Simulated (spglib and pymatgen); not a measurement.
Film: PrBPt3, P4mm (No. 99), a = b = 4.0362 Å, c = 5.1024 Å, α = β = γ = 90.00°.

Substrate: TiO2, P4₂/mnm (No. 136), a = b = 4.5998 Å, c = 2.9592 Å, α = β = γ = 90.00°; face (110).

Q: Find a small coincidence cell for low-index faces of PrBPt3 on TiO2 (110), and its misfit.

A: Several could match; the one computed here: lattice matching after Zur and McGill, cells up to 250 Å², about 3 % in length and 1 % in angle, strain as put on the film; geometry alone, chemistry at the interface ignored.

| film face | film meshes | substrate meshes | area (Å²) | side 1 (Å) | side 2 (Å) | angle (°) | strain 1 (%) | strain 2 (%) |
|---|---|---|---|---|---|---|---|---|
| (001) | none | – | – | – | – | – | – | – |
| (100) | 8 | 9 | 173.3 | 13.34 | 13.51 | 74.0 | +2.5 | +2.8 |
| (110) | none | – | – | – | – | – | – | – |
| (101) | 3 | 4 | 77.0 | 6.51 | 11.84 | 90.0 | -0.0 | -2.2 |

TiO2: Structure: Materials Project mp-2657, relaxed with DFT.

Coordinates from mp-11596 of the Materials Project (computed, not measured). Worked out with spglib and pymatgen to 0.01 Å.
